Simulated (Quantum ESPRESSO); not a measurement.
# Worked example: self-consistent single point of InN (F-43m, 2 atoms in the cell) in Quantum ESPRESSO

Method of the run: LDA (PZ), GBRV 1.5 ultrasoft (LDA) pseudopotentials (plane waves; Quantum ESPRESSO).

Input as run:

```fortran
&control
 calculation = 'scf'
 prefix = 'run'
 outdir = './work'
 pseudo_dir = './'
 tprnfor = .true.
 tstress = .true.
/
&system
 ibrav = 2
 A = 4.955100000
 nat = 2
 ntyp = 2
 ecutwfc = 40
 ecutrho = 200
 occupations = 'smearing'
 smearing = 'fd'
 degauss = 0.00147
/
&electrons
 conv_thr = 1.0d-9
 mixing_beta = 0.4
/
ATOMIC_SPECIES
In   114.8180  in_lda_v1.4.uspp.F.UPF
N     14.0070  n_lda_v1.2.uspp.F.UPF
ATOMIC_POSITIONS alat
In    0.000000000    0.000000000    0.000000000
N    -0.250000000    0.250000000    0.250000000
K_POINTS automatic
9 9 9  0 0 0
```

Output (repeated stretches shortened):

```
     G-vector sticks info
     --------------------
     sticks:   dense  smooth     PW     G-vecs:    dense   smooth      PW
     Sum         595     499    151                 9841     6975    1243

     bravais-lattice index     =            2
     lattice parameter (alat)  =       9.3638  a.u.
     unit-cell volume          =     205.2551 (a.u.)^3
     number of atoms/cell      =            2
     number of atomic types    =            2
     number of electrons       =        18.00
     number of Kohn-Sham states=           13
     kinetic-energy cutoff     =      40.0000  Ry
     charge density cutoff     =     200.0000  Ry
     scf convergence threshold =      1.0E-09
     mixing beta               =       0.4000
     number of iterations used =            8  plain     mixing
     Exchange-correlation= SLA  PZ   NOGX NOGC
                           (   1   1   0   0   0   0   0)

     crystal axes: (cart. coord. in units of alat)
               a(1) = (  -0.500000   0.000000   0.500000 )
               a(2) = (   0.000000   0.500000   0.500000 )
               a(3) = (  -0.500000   0.500000   0.000000 )

     reciprocal axes: (cart. coord. in units 2 pi/alat)
               b(1) = ( -1.000000 -1.000000  1.000000 )
               b(2) = (  1.000000  1.000000  1.000000 )
               b(3) = ( -1.000000  1.000000 -1.000000 )

     ./in_lda_v1.4.uspp.F.UPF
     Pseudo is Ultrasoft + core correction, Zval = 13.0
     Using radial grid of  889 points,  6 beta functions with:
     Q(r) pseudized with  6 coefficients,  rinner =    1.400   1.400   1.400
                                                       1.400   1.400

     ./n_lda_v1.2.uspp.F.UPF
     Pseudo is Ultrasoft + core correction, Zval =  5.0
     Using radial grid of  729 points,  4 beta functions with:
     Q(r) pseudized with  8 coefficients,  rinner =    0.900   0.900   0.900

     atomic species   valence    mass     pseudopotential
     In               13.00   114.81800     In( 1.00)
     N                 5.00    14.00700     N ( 1.00)

     24 Sym. Ops. (no inversion) found

   Cartesian axes

     site n.     atom                  positions (alat units)
         1        In     tau(   1) = (   0.0000000   0.0000000   0.0000000  )
         2        N      tau(   2) = (  -0.2500000   0.2500000   0.2500000  )

     number of k points=    35  Fermi-Dirac smearing, width (Ry)=  0.0015
                       cart. coord. in units 2pi/alat
        k(    1) = (   0.0000000   0.0000000   0.0000000), wk =   0.0027435
        k(    2) = (  -0.1111111   0.1111111  -0.1111111), wk =   0.0219479
        k(    3) = (  -0.2222222   0.2222222  -0.2222222), wk =   0.0219479
   [... 32 lines left out ...]

     Dense  grid:     9841 G-vectors     FFT dimensions: (  30,  30,  30)

     Smooth grid:     6975 G-vectors     FFT dimensions: (  27,  27,  27)

     Initial potential from superposition of free atoms

     starting charge      16.5000, renormalised to      18.0000

     Self-consistent Calculation

     iteration #  1     ecut=    40.00 Ry     beta= 0.40
     Davidson diagonalization with overlap
     ethr =  1.00E-02,  avg # of iterations =  3.5

     total energy              =    -152.71115789 Ry
     estimated scf accuracy    <       2.26939438 Ry

     iteration #  2     ecut=    40.00 Ry     beta= 0.40
     Davidson diagonalization with overlap
     ethr =  1.00E-02,  avg # of iterations =  2.0

     total energy              =    -153.24282202 Ry
     estimated scf accuracy    <       0.14811890 Ry

     iteration #  3     ecut=    40.00 Ry     beta= 0.40
     Davidson diagonalization with overlap
     ethr =  8.23E-04,  avg # of iterations =  2.1

     total energy              =    -153.26622704 Ry
     estimated scf accuracy    <       0.01264656 Ry

   [... 5 blocks of this kind left out ...]

     iteration #  9     ecut=    40.00 Ry     beta= 0.40
     Davidson diagonalization with overlap
     ethr =  4.26E-11,  avg # of iterations =  2.0

     total energy              =    -153.26577044 Ry
     estimated scf accuracy    <          1.6E-09 Ry

     iteration # 10     ecut=    40.00 Ry     beta= 0.40
     Davidson diagonalization with overlap
     ethr =  8.82E-12,  avg # of iterations =  2.0

     End of self-consistent calculation

          k = 0.0000 0.0000 0.0000 (   893 PWs)   bands (ev):

    -5.1553  -3.9117  -3.9117  -3.9117  -3.4972  -3.4972   9.0737   9.4690
     9.4690   9.4690  18.7777  18.7777  18.7777

          k =-0.1111 0.1111-0.1111 (   893 PWs)   bands (ev):

    -5.1548  -3.8885  -3.8885  -3.7599  -3.4994  -3.4994   7.9328   9.3538
     9.3538  10.4104  18.0037  18.9197  18.9197

   [... 33 blocks of this kind left out ...]

     the Fermi energy is     9.4837 ev

!    total energy              =    -153.26577044 Ry
     estimated scf accuracy    <          2.4E-11 Ry
     smearing contrib. (-TS)   =      -0.00000843 Ry
     internal energy E=F+TS    =    -153.26576201 Ry

     The total energy is F=E-TS. E is the sum of the following terms:
     one-electron contribution =     -39.25687182 Ry
     hartree contribution      =      34.71379985 Ry
     xc contribution           =     -42.59944548 Ry
     ewald contribution        =    -106.12324457 Ry

     convergence has been achieved in  10 iterations

     Forces acting on atoms (cartesian axes, Ry/au):

     atom    1 type  1   force =     0.00000000   -0.00000000    0.00000000
     atom    2 type  2   force =     0.00000000   -0.00000000    0.00000000

     Total force =     0.000000     Total SCF correction =     0.000000

          total   stress  (Ry/bohr**3)                   (kbar)     P=      -27.16
  -0.00018465  -0.00000000   0.00000000          -27.16       -0.00        0.00
  -0.00000000  -0.00018465   0.00000000           -0.00      -27.16        0.00
   0.00000000   0.00000000  -0.00018465            0.00        0.00      -27.16

   JOB DONE.
```

The run converged in 10 iterations.

The starting cell has typed, rounded lattice constants, without a prior relaxation at this level. Its lattice was rescaled by up to half a per cent. The run gives no clean gap (levels at the Fermi energy touch, overlap or are partly filled at this smearing), which alone does not show that the compound is a metal.
